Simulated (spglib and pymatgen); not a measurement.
```cif
data_Bi4Pt8Tb20
_chemical_formula_sum 'Tb20 Bi4 Pt8'
_space_group_name_H-M_alt 'I4/mcm'
_space_group_IT_number 140
_space_group_name_Hall '-I 4 2c'
_cell_length_a 7.85080
_cell_length_b 7.85080
_cell_length_c 13.69427
_cell_angle_alpha 90.000
_cell_angle_beta 90.000
_cell_angle_gamma 90.000
loop_
_atom_site_label
_atom_site_type_symbol
_atom_site_symmetry_multiplicity
_atom_site_Wyckoff_symbol
_atom_site_fract_x
_atom_site_fract_y
_atom_site_fract_z
_atom_site_occupancy
Tb1 Tb 4 c 0.00000 0.00000 0.00000 1
Tb2 Tb 16 l 0.34444 0.15556 0.13527 1
Bi1 Bi 4 a 0.00000 0.00000 0.25000 1
Pt1 Pt 8 h 0.13916 0.36084 0.00000 1
```

Q: How many optical modes are there at Γ, of which symmetry, and which show in IR and Raman spectra?

A: Point group 4/mmm, 16 atoms in the primitive cell, 48 modes. Γ = 3A1g + 3A2g + 2B1g + 3B2g + 5Eg + 2A1u + 5A2u + 3B1u + B2u + 8Eu. Acoustic: A2u + Eu. IR active: 4A2u + 7Eu. Raman active: 3A1g + 2B1g + 3B2g + 5Eg. Silent: 3A2g + 2A1u + 3B1u + B2u. (Labels as in phonopy's character tables, standard setting.)

The structure is the DFT-relaxed one (GGA, GGA+U or r2SCAN) of Materials Project entry mp-1208418. Analysis: spglib and pymatgen, 0.01 Å.
